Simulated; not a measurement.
Species: PbF2 (charge -1, doublet). 
Structure (B3LYP-D3(BJ)/def2-TZVP minimum search):
```
Pb
F 1 2.1578
F 1 2.1578 2 98.28
```
Charge -1, spin multiplicity 2.

Computed values are from the program. Cores are frozen in MP2, double hybrids, RPA and coupled cluster. Open shells: UHF or UKS. Spin-orbit coupling is left out. Frozen are the shells of the preceding noble gas and the d and f shells that filled before the atom's block. Past Kr the def2 sets carry scalar-relativistic core potentials. CBS(X,Y): correlation extrapolated as X^-3; Hartree-Fock from the larger set. [CCSD(T)-MP2]/basis is that difference in the basis named.

```
Property                                                                                             Value
---------------------------  -----------------------------------------------------------------------------
total energy                 -391.6242 Eh at RI-MP2/CBS(def2-TZVPPD,def2-QZVPPD)+[CCSD(T)-MP2]/def2-TZVPPD
zero-point energy                                           5.7 kJ/mol at B3LYP-D3(BJ)/def2-TZVP, harmonic
highest harmonic wavenumber                                             422 cm⁻¹ at B3LYP-D3(BJ)/def2-TZVP
T1 diagnostic                                                                    0.019 at CCSD/def2-TZVPPD
```
